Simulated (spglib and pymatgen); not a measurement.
Rb2CoF4 in I4/mmm

Space group I4/mmm (No. 139); a = b = 4.204 Å, c = 13.878 Å, α = β = γ = 90.00°

```csv
atom,site,symmetry,x,y,z
Rb,4e,4mm,0.0000,0.0000,0.3548
Co,2a,4/mmm,0.0000,0.0000,0.0000
F,4c,mmm.,0.0000,0.5000,0.0000
F,4e,4mm,0.0000,0.0000,0.1467
```

In the conventional cell, repeated periodically, the F atom at (0.0000, 0.0000, 0.1467) of the first cell is removed; no atom relaxes.

### Question
What space group results, and how do the sites split?

### Answer
Tetragonal, point group 4mm (order 8, from 16), Pearson symbol tP13. Geometry alone; nothing is said of energy. Sites in one of the equivalent settings:

Space group P4mm (No. 99); a = b = 4.2037 Å, c = 13.8779 Å, α = β = γ = 90.00°

| atom | site | symmetry | x | y | z |
|---|---|---|---|---|---|
| Rb | 1b | 4mm | 0.5000 | 0.5000 | 0.1452 |
| Rb | 1a | 4mm | 0.0000 | 0.0000 | 0.3547 |
| Co | 1a | 4mm | 0.0000 | 0.0000 | 0.0000 |
| F | 2c | 2mm. | 0.0000 | 0.5000 | 0.0000 |
| F | 1b | 4mm | 0.5000 | 0.5000 | 0.3533 |
| Rb | 1a | 4mm | 0.0000 | 0.0000 | 0.6452 |
| Rb | 1b | 4mm | 0.5000 | 0.5000 | 0.8547 |
| Co | 1b | 4mm | 0.5000 | 0.5000 | 0.5000 |
| F | 2c | 2mm. | 0.0000 | 0.5000 | 0.5000 |
| F | 1a | 4mm | 0.0000 | 0.0000 | 0.8533 |
| F | 1b | 4mm | 0.5000 | 0.5000 | 0.6467 |

Coordinates from mp-559959 of the Materials Project (computed, not measured). Analysis: spglib and pymatgen, 0.01 Å.
